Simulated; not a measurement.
**One base run on AlNi (Pm-3m, 2 atoms in the cell) and variants with one or two settings moved**

```xyz
2
Lattice="2.8674 0.0000 0.0000 0.0000 2.8674 0.0000 0.0000 0.0000 2.8674" Properties=species:S:1:pos:R:3 pbc="T T T"
Al     1.4337     1.4337     1.4337
Ni     0.0000     0.0000     0.0000
```

Base run A: PBE, PAW files run with an electronic-structure code, self-consistent single point.

Its settings: basis.ecutwfc = 420 eV; kpoints.mp_grid.grid = 8 8 8; hamiltonian.xc = pbe; hamiltonian.pseudopotentials = {kind: paw} (the program's default PAW files); scf.occupations.method = fermi_dirac; scf.occupations.width = 0.1 eV.

The starting cell comes from a database of computed structures (which also holds hypothetical and non-ambient phases and stackings), without a prior relaxation at this level. Its lattice was rescaled by a random factor within 2.5 % of one. Spin polarisation is off. In the base run, with a pressure of about 5 GPa the cell is away from its equilibrium volume at this level. The program's pressure includes its estimate of the finite-basis (Pulay) stress.

ΔF is the free energy per atom less that of run A. 

Run A gave: pressure (GPa) 4.64; k-points 35.

Runs:
- B: kpoints.mp_grid.grid: 8 8 8 → 11 11 11
- C: scf.occupations.width: 0.1 eV → 0.002 eV
- D: parallel starting moments (0 3 μB); magnetization.spin_polarized: default → true
- E: kpoints.mp_grid.grid: 8 8 8 → 4 4 4
- F: scf.convergence.dr2_threshold: default (1e-07 eV) → 0.1 eV
- G: scf.occupations.method: fermi_dirac → gaussian
- H: scf.mixing.algorithm: default (the program chose MSR1) → anderson; scf.mixing.beta: default → 1
- I: scf.mixing.preconditioner: default (the program chose none) → kerker; scf.mixing.q_tf: default → 3

Problem. What does run C change against A?

Solution. The free energy rises by 10.0 meV/atom and the pressure moves little (4.64 to 4.58 GPa).

```tsv
run	ΔF (meV/atom)	pressure (GPa)	k-points
A	0.00	4.64	35
B	0.45	4.62	56
C	10.0	4.58	35
D	0.00	4.64	35
E	-23.0	3.46	10
F	0.00	4.64	35
G	7.9	4.58	35
H	0.00	4.64	35
I	0.00	4.64	35
```

Keys are those of the program.
